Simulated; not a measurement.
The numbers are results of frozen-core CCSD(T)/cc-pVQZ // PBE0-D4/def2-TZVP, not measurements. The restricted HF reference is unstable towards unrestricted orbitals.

Input for the program:
```yaml
crystal:
  periodic: [false, false, false]
  atoms:
    - { symbol: C, position_ang: [-0.787145, -0.03798, 0.046216] }
    - { symbol: C, position_ang: [0.530719, 0.025092, -0.03124] }
    - { symbol: Cl, position_ang: [1.56777, -0.831262, 1.035122] }
    - { symbol: Cl, position_ang: [1.349948, 0.969992, -1.206651] }
    - { symbol: H, position_ang: [-1.401575, 0.518976, -0.647401] }
    - { symbol: H, position_ang: [-1.260569, -0.646991, 0.803703] }
basis:
  gaussian: { orbitals: cc-pVQZ }
correlation:
  method: ccsd_t
```

Output:

```
Functional definition: HF
1722 factors; integrals over basis functions are off by at most 8.7e-4 eV
mean field evaluation 1: about -27098.3355 eV, gradient 2.9e1 eV
mean field evaluation 2: about -27098.4814 eV, gradient 3.0e1 eV
mean field evaluation 4: about -27100.9208 eV, gradient 3.5e0 eV
mean field evaluation 8: about -27100.9964 eV, gradient 5.5e-1 eV
mean field evaluation 16: about -27098.3342 eV, gradient 3.0e1 eV
mean field -27100.99833776 eV, -995.9433191963 hartree, gradient 5.9e-6 eV, S^2 0.000000; 0 other end points of the search recorded, 0 dependent functions left out; unrestricted orbitals would lower it
12 core orbitals not correlated
reference -27100.99833776 eV, -995.9433191963 hartree; 12, 12 occupied and 264, 264 virtual orbitals, 1722 factors
second order -20.64266051 eV of doubles, -0.00000000 eV of singles
cycle   1  -20.93655604 eV  change   -2.9e-1 eV  update   9.5e-2
cycle   2  -21.42879705 eV  change   -4.9e-1 eV  update   2.9e-2
cycle   3  -21.53597812 eV  change   -1.1e-1 eV  update   1.3e-2
cycle   4  -21.52827645 eV  change    7.7e-3 eV  update   3.4e-3
cycle   5  -21.52880250 eV  change   -5.3e-4 eV  update   1.4e-3
cycle   6  -21.52889646 eV  change   -9.4e-5 eV  update   3.1e-4
cycle   7  -21.52883758 eV  change    5.9e-5 eV  update   1.5e-4
cycle   8  -21.52882117 eV  change    1.6e-5 eV  update   4.6e-5
cycle   9  -21.52882773 eV  change   -6.6e-6 eV  update   2.1e-5
perturbative correction -1.09425690 eV, -0.0402131992 hartree
Total energy: -27123.62142239 eV, -996.7747022219 hartree
```

Cost: very roughly 26 core-minutes.
